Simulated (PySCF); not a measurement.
Gas-phase reaction: 2 C2H5OH + CH3CHO (ethanal) ⇌ C3H4 (propyne) + 3 CH3OH

Method: PySCF energies (xtb for GFN2) plus ideal-gas RRHO corrections (1 bar). Table values come from the NASA 1993 polynomials. S°(298 K) at PBE0/def2-TZVP differs from the NASA 1993 table for C2H5OH (-11 J/mol/K); whether the harmonic model or the table's entry is off was not settled. † marks an energy on the PBE0/def2-TZVP geometry and frequencies; other levels use their own. MP2 and CCSD(T) freeze the core. All species are closed-shell singlets. B3LYP is the form with VWN-RPA correlation. No R ln 2 is added for the mirror-image form of C2H5OH. MP2 isn't extrapolated to the basis-set limit; its ΔH°(298 K) is 249.3 kJ in def2-SVP and 218.0 kJ in def2-TZVPP. CCSD(T) isn't extrapolated to the basis-set limit; its ΔH°(298 K) is 250.4 kJ in def2-SVP and 221.2 kJ in def2-TZVPP. The harmonic model lacks anharmonicity and excited electronic states, which grow with temperature; levels with a mode under 35 cm⁻¹ are left out. Internal rotation in C2H5OH, CH3CHO (ethanal), CH3OH is treated as a harmonic vibration of one conformer, which makes the entropy rough.

```csv
level,"ΔH°(298 K), kJ",minus table,"ΔG°(600 K), kJ"
table,217.8,-,132.1
B3LYP/def2-TZVP†,215.3,-2.5,118.6
BLYP/def2-TZVP†,203.9,-13.9,107.3
CCSD(T)/def2-TZVPP†,221.2,3.4,124.6
GFN2-xTB,208.8,-9.0,113.3
HF/def2-TZVP†,209.7,-8.1,113.1
M06-2X/def2-TZVP†,218.1,0.3,121.5
MP2/def2-TZVPP†,218.0,0.2,121.3
PBE/def2-SVP,268.0,50.2,171.7
PBE0/def2-QZVP†,235.8,18.0,139.1
PBE0/def2-SVP†,272.3,54.5,175.6
ωB97M-V/def2-TZVP†,233.1,15.3,136.5
```
